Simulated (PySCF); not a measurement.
Gas-phase reaction: 5 C2F6 + 2 C ⇌ 6 C2F5

Computed with PySCF and rigid-rotor harmonic-oscillator thermochemistry at 1 bar. † marks an energy on the PBE0/def2-TZVP geometry and frequencies; other levels use their own. MP2 freezes the core. Open shells (unrestricted): C (multiplicity 3), C2F5 (multiplicity 2); the rest are closed-shell singlets. Spin-orbit splitting is ignored; it lowers the true energy and changes the entropy of C. B3LYP is the form with VWN-RPA correlation. C2F5: computed as isolated molecules; such fragments, hydroxides, amides, oligomers or adducts are transient or little studied in the gas. MP2 isn't extrapolated to the basis-set limit.

```
level               ΔH°(298 K), kJ
------------------  --------------
B3LYP/def2-TZVP†              -215
BLYP/def2-TZVP†               -265
MP2/def2-SVP†                  -54
MP2/def2-TZVPP†         (withheld)
PBE/def2-SVP            (withheld)
PBE0/def2-QZVP†               -245
PBE0/def2-TZVP                -239
LDA/def2-TZVP†          (withheld)
ωB97X-V/def2-TZVP†      (withheld)
```

Fill in the missing entries.


- MP2/def2-TZVPP†, ΔH°(298 K), kJ: -76
- PBE/def2-SVP, ΔH°(298 K), kJ: -281
- LDA/def2-TZVP†, ΔH°(298 K), kJ: -313
- ωB97X-V/def2-TZVP†, ΔH°(298 K), kJ: -148
